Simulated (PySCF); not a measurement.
Gas-phase reaction: 2 (CH3)2Si → 2 SiH2 + H2 + 2 C2H3 (vinyl)

Computed with PySCF and rigid-rotor harmonic-oscillator thermochemistry at 1 bar. † marks an energy on the PBE0/def2-TZVP geometry and frequencies; other levels use their own. 6-31G* has spherical d functions here. Open shells (unrestricted): C2H3 (vinyl) (multiplicity 2); the rest are closed-shell singlets. B3LYP is the form with VWN-RPA correlation. No R ln 2 is added for the mirror-image form of (CH3)2Si. (CH3)2Si: computed as isolated molecules; such fragments, hydroxides, amides, oligomers or adducts are transient or little studied in the gas. The harmonic model lacks anharmonicity and excited electronic states, which grow with temperature; levels with a mode under 35 cm⁻¹ are left out. Internal rotation in (CH3)2Si is treated as a harmonic vibration of one conformer, which makes the entropy rough.

```
level               ΔE electronic, kJ  ΔH°(298 K), kJ  ΔS°(298 K), J/K  ΔG°(2500 K), kJ
------------------  -----------------  --------------  ---------------  ---------------
B3LYP/6-31G*                      884             805              413             -210
BLYP/def2-TZVP†                   821             744              419             -278
M06-2X/def2-TZVP†                 928             851              419             -172
PBE/def2-SVP                      923             848              419             -172
PBE/def2-TZVP†                    914             837              419             -185
PBE0/def2-QZVP†                   937             860              419             -163
PBE0/def2-TZVP                    933             856              419             -167
r2SCAN/def2-TZVP†                 909             832              419             -190
ωB97X-V/def2-TZVP†                937             860              419             -163
```
ΔH° is lowest at BLYP/def2-TZVP† and highest at PBE0/def2-QZVP†. No reference value is set beside these.
